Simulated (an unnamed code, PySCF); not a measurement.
Gas-phase reaction 2 R1 → P1 + P2, each structure at its B3LYP-D3(BJ)/def2-TZVP stationary point, reached from a drawn start (curvature not checked).
P1: I3Te (SMILES I[Te](I)I), charge 0, multiplicity 2.
R1, I2Te (SMILES I[Te]I) (charge 0, multiplicity 1, Z-matrix in Å and degrees):
```
Te
I 1 2.7174
I 1 2.7174 2 101.73
```
P2: ITe (SMILES [Te]I), charge 0, multiplicity 2.

P less R. No zero-point or thermal terms; singlets are restricted closed shells; open shells are unrestricted; no spin–orbit coupling.

Cores are frozen in the correlated methods. In cc and def2 sets filled d and f shells under p-block atoms count as core.

The values were computed with the unnamed code (Gaussian basis) for Hartree–Fock, density functionals and correlated methods; PySCF for the D3/D4 terms. All values are computed, each at the level named. Elements past Kr take the def2 small-core potentials, without spin–orbit coupling.

### Question
What reaction energy does B2PLYP/def2-TZVPP give?

### Answer
1.05 eV

### Question
Estimate the reaction energy that CCSD(T)/def2-TZVPP returns for this input.

### Answer
1.22 eV

### Question
Give the reaction energy at the level CAM-B3LYP-D3(BJ)/def2-TZVPP.

### Answer
1.13 eV

The unnamed code is a quantum-chemistry and plane-wave program.
